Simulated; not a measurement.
The slab is Si(111) 1x1 surface, 6 top atoms, 3 bilayers, bottom bilayer H-capped and fixed, every top atom capped by H; cell 11.5 x 6.6 Å; one H removed; about 7 Å thick over its heavy atoms, 18 atoms held. These are PBE-D3(BJ) (plane waves to 420 eV, PAW) values and carry that method's errors. Sampling: 1x2x1 k points. The slab states are spin-polarised. Results hold for this slab, coverage and mesh. Barriers come from a climbing-image nudged elastic band between relaxed ends, or a saddle search from its top (force threshold 0.05 eV/Å), without zero-point or thermal terms. A partial Hessian shows a single imaginary mode at the top, within the atoms moved. The relaxed ends are local minima reached from one prepared geometry each.

Elementary step: H moves into the neighbouring vacancy of the H layer (to a Si site 3.8 Å from the first). Bonds to break: Si(1)-H(15). Bonds to form or keep: H(15)-Si(17).

Relaxed start, atoms near the reaction:

```
atom     x (Å)  y (Å)   z (Å)
------  ------  -----  ------
Si(0)    0.000  6.665   9.505
Si(1)    1.913  3.345   9.508
Si(2)    1.916  1.131   8.746
Si(3)    0.000  4.449   8.744
Si(4)    1.916  1.123   6.403
Si(5)    0.000  4.442   6.400
H(14)    0.000  6.667  11.009
H(15)    1.909  3.351  11.011
Si(16)   3.830  0.031   9.510
Si(17)   5.750  3.349   9.415
Si(18)   5.750  1.123   8.747
Si(19)   3.828  4.455   8.747
Si(20)   5.750  1.117   6.399
Si(21)   3.829  4.443   6.399
H(30)    3.829  0.033  11.012
Si(31)   7.671  0.031   9.510
Si(32)  -1.913  3.345   9.508
Si(34)   7.673  4.455   8.747
Si(36)   7.671  4.443   6.399
H(45)    7.672  0.033  11.012
H(46)   -1.909  3.351  11.011
```

**Question.** Is there a barrier, and what are it and the reaction energy?

**Answer.** Barrier 1.63 eV forward and 1.63 eV back, reaction energy 0.00 eV. The cell's magnetic moment is 1.0 μB at the start and 1.0 μB at the end.

**Question.** How long are the bonds that change, at the top of the path?

**Answer.** 
| pair | start (Å) | top (Å) | end (Å) |
|---|---|---|---|
| Si(1)-H(15) | 1.50 | 2.00 | 4.15 |
| H(15)-Si(17) | 4.16 | 2.00 | 1.50 |
